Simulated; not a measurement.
Consider the work of separation: the energy to part the stack into its two relaxed parts, divided by the in-plane area. Reaction: cell C → cell A + cell B.

Cell A: a stack of composition Sr8Ti12H4O32 on the in-plane vectors of Pt (fcc, Fm-3m) (100), but not a cut of that crystal, 56 atoms, square cell of 7.94 Å (63.1 Å²), symmetry Pm within 0.02 Å, 8.6 Å thick under 16 Å of vacuum, so it may be strained; planes from bottom to top: Ti4O8 | Sr4O4 | Ti4O8 | Sr4O4 | Ti4H4O8, its two faces unlike (dipole correction applied); a model cell; partly filled levels (a metallic host or states in the gap) with PBE; spin state with PBE: run without spin, k-point mesh 5×5×1.
```yaml
crystal:
  lattice:
    - [7.94401, 0.00000, 0.00000]
    - [0.00000, 7.94401, 0.00000]
    - [0.00000, 0.00000, 24.45138]
  atoms:
    - { symbol: Ti, position: [0.00000, 0.99460, 0.33043] }
    - { symbol: O, position: [0.25000, 0.99446, 0.32811] }
    - { symbol: O, position: [0.00000, 0.24445, 0.32800] }
    - { symbol: Sr, position: [0.25000, 0.24441, 0.39670] }
    - { symbol: O, position: [0.00000, 0.99458, 0.40743] }
    - { symbol: Ti, position: [0.00000, 0.99391, 0.48542] }
    - { symbol: O, position: [0.25000, 0.99437, 0.49120] }
    - { symbol: O, position: [0.00000, 0.24482, 0.49006] }
    - { symbol: Sr, position: [0.25000, 0.24251, 0.55827] }
    - { symbol: O, position: [0.00000, 0.99799, 0.57380] }
    - { symbol: Ti, position: [0.00000, 0.99037, 0.64744] }
    - { symbol: O, position: [0.25000, 0.02333, 0.66795] }
    - { symbol: O, position: [0.00000, 0.25571, 0.65435] }
    - { symbol: Ti, position: [0.00000, 0.49460, 0.33043] }
    - { symbol: O, position: [0.25000, 0.49446, 0.32811] }
    - { symbol: O, position: [0.00000, 0.74445, 0.32800] }
    - { symbol: Sr, position: [0.25000, 0.74441, 0.39670] }
    - { symbol: O, position: [0.00000, 0.49458, 0.40743] }
    - { symbol: Ti, position: [0.00000, 0.49391, 0.48542] }
    - { symbol: O, position: [0.25000, 0.49437, 0.49120] }
    - { symbol: O, position: [0.00000, 0.74482, 0.49006] }
    - { symbol: Sr, position: [0.25000, 0.74251, 0.55827] }
    - { symbol: O, position: [0.00000, 0.49799, 0.57380] }
    - { symbol: Ti, position: [0.00000, 0.49037, 0.64744] }
    - { symbol: O, position: [0.25000, 0.52333, 0.66795] }
    - { symbol: O, position: [0.00000, 0.75571, 0.65435] }
    - { symbol: Ti, position: [0.50000, 0.99460, 0.33043] }
    - { symbol: O, position: [0.75000, 0.99446, 0.32811] }
    - { symbol: O, position: [0.50000, 0.24445, 0.32800] }
    - { symbol: Sr, position: [0.75000, 0.24441, 0.39670] }
    - { symbol: O, position: [0.50000, 0.99458, 0.40743] }
    - { symbol: Ti, position: [0.50000, 0.99391, 0.48542] }
    - { symbol: O, position: [0.75000, 0.99437, 0.49120] }
    - { symbol: O, position: [0.50000, 0.24482, 0.49006] }
    - { symbol: Sr, position: [0.75000, 0.24251, 0.55827] }
    - { symbol: O, position: [0.50000, 0.99799, 0.57380] }
    - { symbol: Ti, position: [0.50000, 0.99037, 0.64744] }
    - { symbol: O, position: [0.75000, 0.02333, 0.66795] }
    - { symbol: O, position: [0.50000, 0.25571, 0.65435] }
    - { symbol: Ti, position: [0.50000, 0.49460, 0.33043] }
    - { symbol: O, position: [0.75000, 0.49446, 0.32811] }
    - { symbol: O, position: [0.50000, 0.74445, 0.32800] }
    - { symbol: Sr, position: [0.75000, 0.74441, 0.39670] }
    - { symbol: O, position: [0.50000, 0.49458, 0.40743] }
    - { symbol: Ti, position: [0.50000, 0.49391, 0.48542] }
    - { symbol: O, position: [0.75000, 0.49437, 0.49120] }
    - { symbol: O, position: [0.50000, 0.74482, 0.49006] }
    - { symbol: Sr, position: [0.75000, 0.74251, 0.55827] }
    - { symbol: O, position: [0.50000, 0.49799, 0.57380] }
    - { symbol: Ti, position: [0.50000, 0.49037, 0.64744] }
    - { symbol: O, position: [0.75000, 0.52333, 0.66795] }
    - { symbol: O, position: [0.50000, 0.75571, 0.65435] }
    - { symbol: H, position: [0.25000, 0.14218, 0.67878] }
    - { symbol: H, position: [0.25000, 0.64218, 0.67878] }
    - { symbol: H, position: [0.75000, 0.14218, 0.67878] }
    - { symbol: H, position: [0.75000, 0.64218, 0.67878] }
```

Cell B: a slab of Pt (fcc, Fm-3m) cut along (100), 48 atoms, square cell of 7.94 Å (63.1 Å²), symmetry P4/nmm within 0.02 Å, 9.8 Å thick under 16 Å of vacuum, in-plane vectors held at the crystal's; planes from bottom to top: Pt8 × 6; all atoms within 0.5 Å of the crystal's sites, so no reconstruction; spin state with PBE: run without spin, k-point mesh 5×5×1.
```yaml
crystal:
  lattice:
    - [7.94401, 0.00000, 0.00000]
    - [0.00000, 7.94401, 0.00000]
    - [0.00000, 0.00000, 25.99929]
  atoms:
    - { symbol: Pt, position: [0.25000, 0.00000, 0.31129] }
    - { symbol: Pt, position: [0.00000, 0.25000, 0.31129] }
    - { symbol: Pt, position: [0.00000, 0.00000, 0.38576] }
    - { symbol: Pt, position: [0.25000, 0.25000, 0.38576] }
    - { symbol: Pt, position: [0.25000, 0.00000, 0.46178] }
    - { symbol: Pt, position: [0.00000, 0.25000, 0.46178] }
    - { symbol: Pt, position: [0.00000, 0.00000, 0.53822] }
    - { symbol: Pt, position: [0.25000, 0.25000, 0.53822] }
    - { symbol: Pt, position: [0.25000, 0.00000, 0.61424] }
    - { symbol: Pt, position: [0.00000, 0.25000, 0.61424] }
    - { symbol: Pt, position: [0.00000, 0.00000, 0.68871] }
    - { symbol: Pt, position: [0.25000, 0.25000, 0.68871] }
    - { symbol: Pt, position: [0.25000, 0.50000, 0.31129] }
    - { symbol: Pt, position: [0.00000, 0.75000, 0.31129] }
    - { symbol: Pt, position: [0.00000, 0.50000, 0.38576] }
    - { symbol: Pt, position: [0.25000, 0.75000, 0.38576] }
    - { symbol: Pt, position: [0.25000, 0.50000, 0.46178] }
    - { symbol: Pt, position: [0.00000, 0.75000, 0.46178] }
    - { symbol: Pt, position: [0.00000, 0.50000, 0.53822] }
    - { symbol: Pt, position: [0.25000, 0.75000, 0.53822] }
    - { symbol: Pt, position: [0.25000, 0.50000, 0.61424] }
    - { symbol: Pt, position: [0.00000, 0.75000, 0.61424] }
    - { symbol: Pt, position: [0.00000, 0.50000, 0.68871] }
    - { symbol: Pt, position: [0.25000, 0.75000, 0.68871] }
    - { symbol: Pt, position: [0.75000, 0.00000, 0.31129] }
    - { symbol: Pt, position: [0.50000, 0.25000, 0.31129] }
    - { symbol: Pt, position: [0.50000, 0.00000, 0.38576] }
    - { symbol: Pt, position: [0.75000, 0.25000, 0.38576] }
    - { symbol: Pt, position: [0.75000, 0.00000, 0.46178] }
    - { symbol: Pt, position: [0.50000, 0.25000, 0.46178] }
    - { symbol: Pt, position: [0.50000, 0.00000, 0.53822] }
    - { symbol: Pt, position: [0.75000, 0.25000, 0.53822] }
    - { symbol: Pt, position: [0.75000, 0.00000, 0.61424] }
    - { symbol: Pt, position: [0.50000, 0.25000, 0.61424] }
    - { symbol: Pt, position: [0.50000, 0.00000, 0.68871] }
    - { symbol: Pt, position: [0.75000, 0.25000, 0.68871] }
    - { symbol: Pt, position: [0.75000, 0.50000, 0.31129] }
    - { symbol: Pt, position: [0.50000, 0.75000, 0.31129] }
    - { symbol: Pt, position: [0.50000, 0.50000, 0.38576] }
    - { symbol: Pt, position: [0.75000, 0.75000, 0.38576] }
    - { symbol: Pt, position: [0.75000, 0.50000, 0.46178] }
    - { symbol: Pt, position: [0.50000, 0.75000, 0.46178] }
    - { symbol: Pt, position: [0.50000, 0.50000, 0.53822] }
    - { symbol: Pt, position: [0.75000, 0.75000, 0.53822] }
    - { symbol: Pt, position: [0.75000, 0.50000, 0.61424] }
    - { symbol: Pt, position: [0.50000, 0.75000, 0.61424] }
    - { symbol: Pt, position: [0.50000, 0.50000, 0.68871] }
    - { symbol: Pt, position: [0.75000, 0.75000, 0.68871] }
```

Cell C: a stack of composition Sr8Ti12Pt48H4O32 built on Pt (fcc, Fm-3m) (100), with 48 atoms on that crystal's sites, 104 atoms, square cell of 7.94 Å (63.1 Å²), symmetry Pm within 0.02 Å, 20.4 Å thick under 16 Å of vacuum, in-plane vectors held at the crystal's, which may strain the added film; planes from bottom to top: Ti4O8 | Sr4O4 | Ti4O8 | Sr4O4 | Ti4O8 | H4 | Pt8 × 6, its two faces unlike (dipole correction applied); partly filled levels (a metallic host or states in the gap) with PBE; spin state with PBE: run without spin, k-point mesh 5×5×1.
```yaml
crystal:
  lattice:
    - [7.94401, 0.00000, 0.00000]
    - [0.00000, 7.94401, 0.00000]
    - [0.00000, 0.00000, 36.09543]
  atoms:
    - { symbol: Ti, position: [0.00000, 0.11426, 0.22017] }
    - { symbol: O, position: [0.25000, 0.09687, 0.21791] }
    - { symbol: O, position: [0.00000, 0.34417, 0.21722] }
    - { symbol: Sr, position: [0.25000, 0.35509, 0.26676] }
    - { symbol: O, position: [0.00000, 0.10337, 0.27110] }
    - { symbol: Ti, position: [0.00000, 0.09208, 0.32660] }
    - { symbol: O, position: [0.25000, 0.10676, 0.32617] }
    - { symbol: O, position: [0.00000, 0.35833, 0.32543] }
    - { symbol: Sr, position: [0.25000, 0.34175, 0.37762] }
    - { symbol: O, position: [0.00000, 0.10964, 0.37998] }
    - { symbol: Ti, position: [0.00000, 0.08144, 0.43526] }
    - { symbol: O, position: [0.25000, 0.13191, 0.43475] }
    - { symbol: O, position: [0.00000, 0.36432, 0.42933] }
    - { symbol: Pt, position: [0.25000, 0.87593, 0.51131] }
    - { symbol: Pt, position: [0.00000, 0.12674, 0.50727] }
    - { symbol: Pt, position: [0.00000, 0.87943, 0.56429] }
    - { symbol: Pt, position: [0.25000, 0.12926, 0.56442] }
    - { symbol: Pt, position: [0.25000, 0.88081, 0.61899] }
    - { symbol: Pt, position: [0.00000, 0.13085, 0.61994] }
    - { symbol: Pt, position: [0.00000, 0.88101, 0.67442] }
    - { symbol: Pt, position: [0.25000, 0.13098, 0.67442] }
    - { symbol: Pt, position: [0.25000, 0.88088, 0.72927] }
    - { symbol: Pt, position: [0.00000, 0.13088, 0.72900] }
    - { symbol: Pt, position: [0.00000, 0.88073, 0.78281] }
    - { symbol: Pt, position: [0.25000, 0.13073, 0.78282] }
    - { symbol: Ti, position: [0.00000, 0.61426, 0.22017] }
    - { symbol: O, position: [0.25000, 0.59687, 0.21791] }
    - { symbol: O, position: [0.00000, 0.84417, 0.21722] }
    - { symbol: Sr, position: [0.25000, 0.85509, 0.26676] }
    - { symbol: O, position: [0.00000, 0.60337, 0.27110] }
    - { symbol: Ti, position: [0.00000, 0.59208, 0.32660] }
    - { symbol: O, position: [0.25000, 0.60676, 0.32617] }
    - { symbol: O, position: [0.00000, 0.85833, 0.32543] }
    - { symbol: Sr, position: [0.25000, 0.84175, 0.37762] }
    - { symbol: O, position: [0.00000, 0.60964, 0.37998] }
    - { symbol: Ti, position: [0.00000, 0.58144, 0.43526] }
    - { symbol: O, position: [0.25000, 0.63191, 0.43475] }
    - { symbol: O, position: [0.00000, 0.86432, 0.42933] }
    - { symbol: Pt, position: [0.25000, 0.37593, 0.51131] }
    - { symbol: Pt, position: [0.00000, 0.62674, 0.50727] }
    - { symbol: Pt, position: [0.00000, 0.37943, 0.56429] }
    - { symbol: Pt, position: [0.25000, 0.62926, 0.56442] }
    - { symbol: Pt, position: [0.25000, 0.38081, 0.61899] }
    - { symbol: Pt, position: [0.00000, 0.63085, 0.61994] }
    - { symbol: Pt, position: [0.00000, 0.38101, 0.67442] }
    - { symbol: Pt, position: [0.25000, 0.63098, 0.67442] }
    - { symbol: Pt, position: [0.25000, 0.38088, 0.72927] }
    - { symbol: Pt, position: [0.00000, 0.63088, 0.72900] }
    - { symbol: Pt, position: [0.00000, 0.38073, 0.78281] }
    - { symbol: Pt, position: [0.25000, 0.63073, 0.78282] }
    - { symbol: Ti, position: [0.50000, 0.11426, 0.22017] }
    - { symbol: O, position: [0.75000, 0.09687, 0.21791] }
    - { symbol: O, position: [0.50000, 0.34417, 0.21722] }
    - { symbol: Sr, position: [0.75000, 0.35509, 0.26676] }
    - { symbol: O, position: [0.50000, 0.10337, 0.27110] }
    - { symbol: Ti, position: [0.50000, 0.09208, 0.32660] }
    - { symbol: O, position: [0.75000, 0.10676, 0.32617] }
    - { symbol: O, position: [0.50000, 0.35833, 0.32543] }
    - { symbol: Sr, position: [0.75000, 0.34175, 0.37762] }
    - { symbol: O, position: [0.50000, 0.10964, 0.37998] }
    - { symbol: Ti, position: [0.50000, 0.08144, 0.43526] }
    - { symbol: O, position: [0.75000, 0.13191, 0.43475] }
    - { symbol: O, position: [0.50000, 0.36432, 0.42933] }
    - { symbol: Pt, position: [0.75000, 0.87593, 0.51131] }
    - { symbol: Pt, position: [0.50000, 0.12674, 0.50727] }
    - { symbol: Pt, position: [0.50000, 0.87943, 0.56429] }
    - { symbol: Pt, position: [0.75000, 0.12926, 0.56442] }
    - { symbol: Pt, position: [0.75000, 0.88081, 0.61899] }
    - { symbol: Pt, position: [0.50000, 0.13085, 0.61994] }
    - { symbol: Pt, position: [0.50000, 0.88101, 0.67442] }
    - { symbol: Pt, position: [0.75000, 0.13098, 0.67442] }
    - { symbol: Pt, position: [0.75000, 0.88088, 0.72927] }
    - { symbol: Pt, position: [0.50000, 0.13088, 0.72900] }
    - { symbol: Pt, position: [0.50000, 0.88073, 0.78281] }
    - { symbol: Pt, position: [0.75000, 0.13073, 0.78282] }
    - { symbol: Ti, position: [0.50000, 0.61426, 0.22017] }
    - { symbol: O, position: [0.75000, 0.59687, 0.21791] }
    - { symbol: O, position: [0.50000, 0.84417, 0.21722] }
    - { symbol: Sr, position: [0.75000, 0.85509, 0.26676] }
    - { symbol: O, position: [0.50000, 0.60337, 0.27110] }
    - { symbol: Ti, position: [0.50000, 0.59208, 0.32660] }
    - { symbol: O, position: [0.75000, 0.60676, 0.32617] }
    - { symbol: O, position: [0.50000, 0.85833, 0.32543] }
    - { symbol: Sr, position: [0.75000, 0.84175, 0.37762] }
    - { symbol: O, position: [0.50000, 0.60964, 0.37998] }
    - { symbol: Ti, position: [0.50000, 0.58144, 0.43526] }
    - { symbol: O, position: [0.75000, 0.63191, 0.43475] }
    - { symbol: O, position: [0.50000, 0.86432, 0.42933] }
    - { symbol: Pt, position: [0.75000, 0.37593, 0.51131] }
    - { symbol: Pt, position: [0.50000, 0.62674, 0.50727] }
    - { symbol: Pt, position: [0.50000, 0.37943, 0.56429] }
    - { symbol: Pt, position: [0.75000, 0.62926, 0.56442] }
    - { symbol: Pt, position: [0.75000, 0.38081, 0.61899] }
    - { symbol: Pt, position: [0.50000, 0.63085, 0.61994] }
    - { symbol: Pt, position: [0.50000, 0.38101, 0.67442] }
    - { symbol: Pt, position: [0.75000, 0.63098, 0.67442] }
    - { symbol: Pt, position: [0.75000, 0.38088, 0.72927] }
    - { symbol: Pt, position: [0.50000, 0.63088, 0.72900] }
    - { symbol: Pt, position: [0.50000, 0.38073, 0.78281] }
    - { symbol: Pt, position: [0.75000, 0.63073, 0.78282] }
    - { symbol: H, position: [0.25000, 0.19951, 0.45852] }
    - { symbol: H, position: [0.25000, 0.69951, 0.45852] }
    - { symbol: H, position: [0.75000, 0.19951, 0.45852] }
    - { symbol: H, position: [0.75000, 0.69951, 0.45852] }
```

All numbers come from an electronic-structure code, plane waves with PAW, the program's default PAW set, cutoff 420 eV, 500 eV for r2SCAN. The structures are at rest with PBE, within the held lattices; other levels are single points on them. Neutral cells; Fermi-Dirac smearing of at most 0.10 eV in the solids, energies taken to zero width. The lattices are those relaxed with PBE or held as stated, so at other levels the solids can be strained, which adds to the spread. Larger cells are relaxed from a start prepared with the learned potential CHGNet, on a coarser mesh till forces fall under 0.03 eV/Å, which some starts already meet. A dispersion term (D3(BJ), or D4 for r2SCAN) was computed beside these levels and is taken off wherever the name lacks it. The PAW files were made for PBE and serve at the other functionals too. Space groups of crystals are read within 0.01 Å. Static lattices, no vibrational contributions. The structures are the rest points that the relaxations reached, not proven lowest. Spin-orbit coupling is left out. Values are for these cell sizes. Cell A has symmetry Pm within 0.02 Å and got no random move, so less symmetric positions, which may lie lower, weren't tried. Cell C has symmetry Pm within 0.02 Å and got no random move, so less symmetric positions, which may lie lower, weren't tried.

Problem. What value does r2SCAN give?

Solution. 1.95 J/m², for cell C → cell A + cell B.

Problem. List the value at the remaining levels and say how far they part.

Solution. 
| Level | value (J/m²) | less r2SCAN |
|---|---|---|
| PBE | 1.44 | -0.51 |

The levels shown span 0.51 J/m², from PBE (1.44) to r2SCAN (1.95).
